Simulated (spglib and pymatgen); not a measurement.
## Tm₂NiSn₆ in Cmmm

Space group Cmmm (No. 65); a = 4.315 Å, b = 22.553 Å, c = 4.359 Å, α = 90.00°, β = 90.00°, γ = 90.00°

| atom | site | symmetry | x | y | z |
|---|---|---|---|---|---|
| Tm | 4i | m2m | 0.0000 | 0.1771 | 0.0000 |
| Ni | 2c | mmm | 0.0000 | 0.5000 | 0.5000 |
| Sn | 4i | m2m | 0.0000 | 0.4303 | 0.0000 |
| Sn | 4j | m2m | 0.5000 | 0.4298 | 0.5000 |
| Sn | 4j | m2m | 0.5000 | 0.2057 | 0.5000 |

Problem. List all atoms of the conventional cell.

Solution. 18 atoms, in fractional coordinates:

```
atom       x       y       z
----  ------  ------  ------
Tm    0.0000  0.1771  0.0000
Tm    0.0000  0.8229  0.0000
Tm    0.5000  0.3229  0.0000
Tm    0.5000  0.6771  0.0000
Ni    0.0000  0.5000  0.5000
Ni    0.5000  0.0000  0.5000
Sn    0.0000  0.4303  0.0000
Sn    0.0000  0.5697  0.0000
Sn    0.5000  0.0697  0.0000
Sn    0.5000  0.9303  0.0000
Sn    0.0000  0.0702  0.5000
Sn    0.0000  0.9298  0.5000
Sn    0.5000  0.4298  0.5000
Sn    0.5000  0.5702  0.5000
Sn    0.0000  0.2943  0.5000
Sn    0.0000  0.7057  0.5000
Sn    0.5000  0.2057  0.5000
Sn    0.5000  0.7943  0.5000
```

The structure is the DFT-relaxed one (GGA, GGA+U or r2SCAN) of Materials Project entry mp-1079270. By spglib and pymatgen, symprec 0.01 Å.
